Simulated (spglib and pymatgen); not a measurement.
LaSmS$_{2}$ in R-3m

Space group R-3m, hexagonal axes (No. 166); a = 4.0744 Å, b = 4.0744 Å, c = 20.0548 Å, α = 90.00°, β = 90.00°, γ = 120.00°

```csv
atom,site,symmetry,x,y,z
La,3a,-3m,0.0000,0.0000,0.0000
Sm,3b,-3m,0.0000,0.0000,0.5000
S,6c,3m,0.0000,0.0000,0.2461
```

Problem. Describe the stacking of atomic layers parallel to (110) and the surface mesh of an ideal cut.

Solution. Surface mesh 7.057 Å × 7.087 Å, angle 109.4°, area 47.18 Å². The stacking repeats (up to a lateral shift) every 2.037 Å. Layers (atoms within 0.1 Å grouped), per mesh:

| layer | height (Å) | atoms | gap to next (Å) |
|---|---|---|---|
| 1 | 0.00 | Sm La S2 | 2.04 |

The structure is the DFT-relaxed one (GGA, GGA+U or r2SCAN) of Materials Project entry mp-1222697. Analysis: spglib and pymatgen, 0.01 Å.
